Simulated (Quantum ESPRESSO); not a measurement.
# KRb₂BiF₆ (changed cell): field gradients at the nuclei

```yaml
crystal:
  lattice:
    - [0.00000, 4.86283, 4.71839]
    - [4.86283, 0.00000, 4.71839]
    - [4.86283, 4.86283, 0.00000]
  atoms:
    - { symbol: K, position: [0.50000, 0.50000, 0.50000] }
    - { symbol: Rb, position: [0.75000, 0.75000, 0.75000] }
    - { symbol: Rb, position: [0.25000, 0.25000, 0.25000] }
    - { symbol: Bi, position: [0.00000, 0.00000, 0.00000] }
    - { symbol: F, position: [0.23411, 0.76589, 0.76589] }
    - { symbol: F, position: [0.76589, 0.23411, 0.23411] }
    - { symbol: F, position: [0.76589, 0.23411, 0.76589] }
    - { symbol: F, position: [0.23411, 0.76589, 0.23411] }
    - { symbol: F, position: [0.76216, 0.76216, 0.23784] }
    - { symbol: F, position: [0.23784, 0.23784, 0.76216] }
```
The cell was made here from a computed Materials Project entry: strained by -2 % along the cube axis and by +1 % across it, atoms relaxed (PBE without dispersion, pw.x of a modified build of Quantum ESPRESSO, symmetry kept). The parent is KRb2BiF6 in Fm-3m; whether this form has been observed was not checked. Stability against distortions was not tested.

Convention: |Vzz| is the largest principal value, η_Q = (Vxx − Vyy)/Vzz, |C_Q| = |eQVzz/h|. Cores are frozen. Against all-electron runs on small test molecules, this scheme's |Vzz| missed by +10 % on K, −6 to +4 % (−29 % in KF) on F. Bi had no test against all-electron runs. Spin–orbit coupling is left out, a limit on Bi.

Quadrupole moments taken as inputs (sizes, barn, from the tables of PySCF and pymatgen): ³⁹K 0.0585, ⁸⁵Rb 0.276, ²⁰⁹Bi 0.516.

Question: What do the calculations give at each independent site (field gradients by PBE PAW (JTH datasets; density from pw.x of Quantum ESPRESSO, gradients reconstructed from it by a script), 22.5 Ha, k-mesh 4×4×4 through Γ)?

Answer: 
| site | site symmetry | Vzz (a.u.) | η_Q | ∣C_Q∣ (MHz) |
|---|---|---|---|---|
| K (atom 1) | 4/mmm | -0.141 | 0.00 | 1.94 (³⁹K) |
| Rb (atoms 2, 3) | -4m2 | under 0.02 | – | under 1.3 (⁸⁵Rb) |
| Bi (atom 4) | 4/mmm | -0.375 | 0.00 | 45.4 (²⁰⁹Bi) |
| F1 (atoms 5, 6, 7, 8) | m2m | 0.389 | 0.07 | – |
| F2 (atoms 9, 10) | 4mm | 0.351 | 0.00 | – |
